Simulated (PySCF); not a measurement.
Gas-phase reaction: 5 CH2 → C2H6 + C3H4 (allene)

Energies from PySCF, thermal terms from the rigid-rotor harmonic-oscillator model, ideal gas at 1 bar. 'Table' is the NASA 1993 thermochemical table (part measured, part estimated). † marks an energy on the PBE0/def2-TZVP geometry and frequencies; other levels use their own. MP2 freezes the core. 6-31G* has spherical d functions here. Open shells (unrestricted): CH2 (multiplicity 3); the rest are closed-shell singlets. B3LYP is the form with VWN-RPA correlation. MP2 isn't extrapolated to the basis-set limit; its ΔH°(298 K) is -1783.0 kJ in def2-SVP and -1843.5 kJ in def2-TZVPP. The harmonic model lacks anharmonicity and excited electronic states, which grow with temperature; levels with a mode under 35 cm⁻¹ are left out. Internal rotation in C2H6 is treated as a harmonic vibration of one conformer, which makes the entropy rough. The table's entry may be an old estimate for CH2 (not checked at source).

```csv
level,"ΔH°(298 K), kJ",minus table,"ΔG°(1800 K), kJ"
table,-1836.9,-,-902.0
B3LYP/6-31G*,-1850.4,-13.5,-904.3
B3LYP/def2-TZVP†,-1819.2,17.7,-876.4
M06-2X/def2-TZVP†,-1811.1,25.8,-868.3
MP2/def2-SVP†,-1783.0,53.9,-840.2
MP2/def2-TZVPP†,-1843.5,-6.6,-900.7
PBE/def2-SVP,-1898.4,-61.5,-960.2
PBE0/def2-QZVP†,-1807.5,29.4,-864.7
LDA/def2-TZVP†,-2153.8,-316.9,-1211.0
ωB97M-V/def2-TZVP†,-1863.2,-26.3,-920.4
```
